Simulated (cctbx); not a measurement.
# What is wrong with this refinement?

Cell a = 6.2390 Å, b = 6.2390 Å, c = 19.4480 Å, α = 90.00°, β = 90.00°, γ = 120.00°; space group R-3 (no. 148).

Simulated single-crystal data (cctbx): Mo Kα, λ = 0.71073 Å, to d = 0.75 Å, 95 % of the full sphere, strongest reflection 5000 counts, noise from counting, a 3 % proportional error and a noise floor of 15 counts (s.d.); no absorption.

An anisotropic refinement with weights 1/σ² prints:

```text
Rint 0.059, 363 unique reflections to 0.76 A
cycle     R1     wR2    GooF  max shift (A)
   1  0.0394  0.0746   1.869   0.00094
   2  0.0264  0.0490   1.228   0.00000
final R1 0.0264 wR2 0.0490 GooF 1.228  parameters 15  data/parameter 24.2
atom        x        y        z      Ueq    occ   su(xyz)  su(Uiso or U11)
Sn1    0.33333  0.66667  0.02559   0.0226  1.000  0.00004  0.0003
As1    0.00000  0.00000  0.16403   0.0181  1.000  0.00005  0.0003
S1     0.71885  0.66683  0.10218   0.0219  1.000  0.00026  0.0006
difference map: max 1.58 min -1.46 rms 0.32
Q1    0.0000  0.0000  0.0546    6    1.59  2.13 A from As1
Q2    0.0000  0.0000  0.1901    6    1.53  0.51 A from As1
Q3    0.0225  0.9100  0.1550   18    1.29  0.67 A from As1
Q4    0.0000  0.0000  0.4409    6    0.99  1.59 A from Sn1
Q5    0.0510  0.6095  0.9775   18    0.97  1.69 A from S1
Q6    0.0267  0.7588  0.4036   18    0.94  1.82 A from Sn1
```

**Question.** Can this result stand? If not, what is the likely fault?

Mend it. The fault: wrong element: Sn1 is Ag. Against the right model at the same level, R1 goes from 0.0211 to 0.0264 and GooF from 0.94 to 1.23. Sn1 has 3 electrons too many and its U swells to shed them, as expected. The signs are weak, and the output alone doesn't single this fault out.

The compound is AgAsS3. The right model at the same level gives:

```text
Rint 0.059, 363 unique reflections to 0.76 A
cycle     R1     wR2    GooF  max shift (A)
   1  0.0245  0.0452   1.133   0.00037
   2  0.0211  0.0375   0.940   0.00000
final R1 0.0211 wR2 0.0375 GooF 0.940  parameters 15  data/parameter 24.2
atom        x        y        z      Ueq    occ   su(xyz)  su(Uiso or U11)
Ag1    0.33333  0.66667  0.02559   0.0203  1.000  0.00003  0.0002
As1    0.00000  0.00000  0.16400   0.0209  1.000  0.00004  0.0003
S1     0.71881  0.66679  0.10220   0.0246  1.000  0.00020  0.0005
difference map: max 1.22 min -1.24 rms 0.27
Q1    0.0047  0.3137  0.1519   18    1.31  1.01 A from S1
Q2    0.0000  0.0000  0.0529    6    1.23  2.16 A from As1
Q3    0.0378  0.1588  0.9698   18    0.93  1.95 A from S1
Q4    0.0630  0.6338  0.0678   18    0.84  1.79 A from Ag1
Q5    0.0210  0.8705  0.1514   18    0.82  0.91 A from As1
Q6    0.0377  0.7587  0.3080   18    0.76  1.60 A from S1
```

This is a model crystal, built by substitution and not relaxed, with assumed displacement parameters.

Wall times of the underlying runs (cctbx, AgAsS3), all on 1 thread of Arm Neoverse V2, shared host:

| run | wall time |
| --- | --- |
| refinement | 0.38 s |
| refinement (altered settings) | 0.39 s |

[Middle refinement cycles are left out of these outputs.]

[Logs are printed without paths, hosts, clocks, repeated set-up lines and the standing remarks that a program may print on its own settings, such as how far it seeks lower states.]
